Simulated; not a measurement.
Eight cases of bond dissociation energy with Al to Br (electronic energies, kcal/mol), geometries: B3LYP-D3(BJ)/def2-TZVP. Functionals by the program in def2-TZVPD; columns hold the difference against the high level (AFQMC by cisd_afqmc): A = CCSD(T)/CBS(cc-pV(Q+d)Z,cc-pV(5+d)Z) + [CCSDT(Q) - CCSD(T)]/cc-pV(D+d)Z + core + X2C; B = CCSD(T)/CBS(cc-pV(Q+d)Z,cc-pV(5+d)Z) + [CCSDT(Q) - CCSD(T)]/cc-pV(T+d)Z + [CCSDTQ - CCSDT(Q)]/cc-pV(D+d)Z + core + X2C; C = CCSD(T)/CBS(cc-pV(T+d)Z,cc-pV(Q+d)Z) + [CCSDT(Q) - CCSD(T)]/cc-pV(D+d)Z + core + X2C. The cases were drawn at random from those of this class that have a high level and all functionals, leaving out states under which another spin lies or may lie. Left out are anions, K, Ca, elements past Kr, ionisation of Li, Na and Mg, pi-pi* triplets of linear molecules and other triplets made from a closed-shell parent. Runs that doubt their state, and full CI more than 15 mEh from coupled cluster, are set aside; a case stays where another high level and all functionals remain. AFQMC serves as high level only in triple zeta or larger, with a steady walk, a bar under 0.8 kcal/mol and agreement with other high levels or trials where they ran; where none ran, an unstable determinant or (outside 3d species) a high T1 diagnostic also bars it, so strongly correlated cases are thinned. No case was kept or dropped by the size of a functional's miss. Each difference is the functional minus the high level; affinities count positive where energy is released, gaps as the second state minus the first. UHF or UKS for unpaired electrons; spin-orbit terms are left out. CBS(X,Y): correlation extrapolated as X^-3, Hartree-Fock from the larger set (Q,5: extrapolated as (X+1)exp(-9√X)). A bracket is a step between two methods taken in the basis named. The functionals are non-relativistic, so their misses hold any scalar relativity. Double hybrids freeze cores in their MP2 part. 'core' is core correlation in cc-pwCVTZ (1s frozen past Ne), 'X2C' scalar relativity in cc-pVTZ-DK, both at CCSD(T). Where a partner has so few electrons that a lower coupled-cluster level is exact, that level stands in. The T1 diagnostic of H2OSi (O=[SiH2], singlet) reaches 0.025 in the sets run. The UHF reference of C2H ([C]#C, doublet) is spin-contaminated (<S^2> up to 0.36 over the pure value in the sets run).

```
case                                                                                                level  value   PBE  B2PLYP  PBE0
--------------------------------------------------------------------------------------------------  -----  -----  ----  ------  ----
AlCl3 (SMILES [Cl][Al]([Cl])[Cl]) → AlCl2 (SMILES [Cl][Al][Cl], doublet) + Cl (doublet)                 A  118.4  -6.4    -5.5  -5.8
H2SiO (oxosilane, SMILES O=[SiH2]) → HSiO (SMILES O=[SiH], doublet) + H (doublet)                       B   87.8  -6.9    -2.7  -4.6
CH4S (methanethiol, SMILES SC) → CH3 (SMILES [CH3], doublet) + HS (SMILES [SH], doublet)                A   79.9   0.5    -4.1  -1.8
CH5ClOSi (SMILES OC[SiH2]Cl) → CH3O (SMILES [CH2]O, doublet) + SiH2Cl (SMILES Cl[SiH2], doublet)        C   83.3  -7.9    -5.8  -7.0
CH4S (methanethiol, SMILES CS) → CH3S (SMILES C[S], doublet) + H (doublet)                              A   92.4  -3.5    -3.4  -3.8
C3H4S (SMILES SCC#C) → C2H (SMILES [C]#C, doublet) + CH3S (SMILES [CH2]S, doublet)                      C  121.1  -0.8    -0.7  -1.0
C3H8S (propane-2-thiol, SMILES CC(C)S) → C3H7 (SMILES C[CH]C, doublet) + HS (SMILES [SH], doublet)      C   78.5  -4.1    -5.9  -5.4
BCl3 (trichloroborane, SMILES ClB(Cl)Cl) → BCl2 (SMILES Cl[B]Cl, doublet) + Cl (doublet)                A  120.8  -2.2    -4.5  -3.2
```

Over these rows, PBE: mean -3.9, mean absolute 4.0, median absolute 3.8, largest -7.9; B2PLYP: mean -4.1, mean absolute 4.1, median absolute 4.3, largest -5.9; PBE0: mean -4.1, mean absolute 4.1, median absolute 4.2, largest -7.0 kcal/mol. PBE lies above in 1 and below in 7 of the eight.
